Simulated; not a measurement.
HNa, triplet, at the geometry of the source list (a higher spin typed on purpose: for a closed-shell molecule this is an excited state); R2SCAN/def2-SVP.

Input for the program:
Input for the program:
```yaml
crystal:
  periodic: [false, false, false]
  atoms:
    - {symbol: Na, position_ang: [0.43450000, 0.13180000, -0.63540000]}
    - {symbol: H, position_ang: [-0.43450000, -0.13180000, 0.63540000]}
basis:
  gaussian:
    orbitals: def2-SVP
hamiltonian:
  xc: r2scan
magnetization: {spin_polarized: true, initial_magnetization: 2}
```

Output, abridged:

```
Functional definition: r2SCAN
186 factors; integrals over basis functions are off by at most 7.7e-4 eV
mean field evaluation 1: about -4425.3804 eV, gradient 8.0e-1 eV
mean field evaluation 2: about -4425.3897 eV, gradient 7.7e-2 eV
mean field evaluation 4: about -4425.3880 eV, gradient 8.9e-3 eV
mean field evaluation 8: about -4425.3880 eV, gradient 6.5e-5 eV
mean field -4425.38798840 eV, -162.6300089381 hartree, gradient 6.5e-5 eV, S^2 2.000081; 0 other end points of the search recorded, 0 dependent functions left out
reference -4425.38801766 eV, -162.6300100132 hartree; 7, 5 occupied and 13, 15 virtual orbitals, 186 factors
Total energy: -4425.38801766 eV, -162.6300100132 hartree
```
